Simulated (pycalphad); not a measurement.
All values are pycalphad results on the COST 507 light-alloy database (1999) (1 atm), not direct measurements. The data set is of 1999 and partly superseded. Amounts are mole fractions of atoms.

### Question
Give the equilibrium state of Al-46.7Mn (at.%) at 1440 K.

### Answer
```
T = 1440.00 K, P = 101325 Pa, N = 1 mol of atoms
G = -94844 J/mol, H = 28140 J/mol, S = 85.41 J/(mol K)  (SER reference)
chemical potentials (J/mol): Al -89852, Mn -100541
phase             fraction      x(Al)      x(Mn)
LIQUID              0.6599     0.5640     0.4360
HCP_A3              0.3401     0.4729     0.5271
```

HCP_A3 is hcp. The hcp model here describes the intermediate ε phase of Al-Mn.
